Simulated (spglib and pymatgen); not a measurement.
Simulated powder pattern, Cu Kα1, λ = 1.54056 Å (kinematic, ideal powder, no thermal factors, no anomalous dispersion; the 14 strongest lines at most, above 1 %, up to 2θ = 90°):

| 2θ (°) | I/Imax (%) |
|---|---|
| 24.61 | 33 |
| 32.85 | 100 |
| 33.61 | 72 |
| 33.75 | 38 |
| 34.70 | 90 |
| 34.85 | 46 |
| 35.06 | 17 |
| 39.70 | 32 |
| 42.68 | 50 |
| 43.64 | 57 |
| 56.28 | 17 |
| 57.03 | 22 |
| 60.46 | 18 |
| 63.62 | 25 |

Task: Pick the candidate that matches the pattern.
A. Sm(FeGe)2, I4/mmm (No. 139), a = b = 3.9692 Å, c = 10.9044 Å, α = β = γ = 90.00°
B. Sm3(CoGe2)2, C2/m (No. 12), a = 10.9684 Å, b = 4.1443 Å, c = 8.1106 Å, α = γ = 90.00°, β = 107.94°
C. SmCoGe2, Cmcm (No. 63), a = 4.2011 Å, b = 16.5045 Å, c = 4.1574 Å, α = β = γ = 90.00°
D. Sm2CoGe2, C2/m (No. 12), a = 10.7585 Å, b = 4.2854 Å, c = 10.4229 Å, α = γ = 90.00°, β = 118.58°

Result: B, Sm3(CoGe2)2, C2/m (No. 12), a = 10.9684 Å, b = 4.1443 Å, c = 8.1106 Å, α = γ = 90.00°, β = 107.94°

Other candidates: Sm(FeGe)2, DFT-relaxed, Materials Project mp-22349; Sm2CoGe2, DFT-relaxed, Materials Project mp-1079047; SmCoGe2, DFT-relaxed, Materials Project mp-1078752.

Coordinates from mp-567997 of the Materials Project (computed, not measured). Analysis: spglib and pymatgen, 0.01 Å.
